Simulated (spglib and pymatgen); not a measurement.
Simulated powder pattern, Cu Kα1, λ = 1.54056 Å (kinematic, ideal powder, no thermal factors, no anomalous dispersion; the 14 strongest lines at most, above 1 %, up to 2θ = 90°):

```tsv
2θ (°)	I/Imax (%)
27.13	78
29.53	34
30.19	100
41.03	47
42.74	17
45.93	13
51.78	24
53.21	11
53.62	19
55.47	14
55.95	12
62.78	19
64.90	11
69.67	12
```

Question: To which candidate does the pattern belong?
A. Ba3PrIr2O9, P6₃/mmc (No. 194), a = b = 6.0278 Å, c = 15.0334 Å, α = β = 90.00°, γ = 120.00°
B. PrMn4(CuO4)3, Im-3 (No. 204), a = b = c = 7.4645 Å, α = β = γ = 90.00°
C. Ba4PrMn3O12, R-3m, hexagonal axes (No. 166), a = b = 5.9156 Å, c = 29.9533 Å, α = β = 90.00°, γ = 120.00°
D. Pr2MnNiO6, P2₁/c (No. 14), a = 5.4752 Å, b = 5.5882 Å, c = 9.5159 Å, α = γ = 90.00°, β = 125.14°

Answer: C, Ba4PrMn3O12, R-3m, hexagonal axes (No. 166), a = b = 5.9156 Å, c = 29.9533 Å, α = β = 90.00°, γ = 120.00°

Other candidates: Pr2MnNiO6, DFT-relaxed, Materials Project mp-1209751; PrMn4(CuO4)3, DFT-relaxed, Materials Project mp-559926; Ba3PrIr2O9, DFT-relaxed, Materials Project mp-1214562.

Structure: Materials Project mp-556632, relaxed with DFT. Analysis: spglib and pymatgen, 0.01 Å.
